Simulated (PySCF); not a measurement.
C₂HF₄, SMILES F[C](F)C(F)F (connectivity only; charge and spin as stated), charge +1, multiplicity 1.

Coordinates come from a r2SCAN-D4/def2-SVP optimisation. The spin state was assumed, not searched. The isomer is the one that the SMILES or the coordinates give; other isomers of the formula were not compared. One conformer was computed; it need not be the lowest.

These are PySCF with ωB97X/def2-TZVP values and carry that method's errors.

The molecule is in vacuum.

**Question.** Estimate the frontier levels, gap, dipole moment and polarisability. (The exact figures need the calculation; the answer reports its results.)

**Answer.** 
```
Quantity                                                           Value
------------------------------------------------  ----------------------
highest occupied level                                         -19.59 eV
lowest empty level                                              -8.24 eV
orbital gap                                                     11.34 eV
dipole moment about the centre of nuclear charge                  3.03 D
mean static polarisability                          24.1 bohr³ (3.57 Å³)
polarisability, principal values                  19.4, 25.9, 26.9 bohr³
```
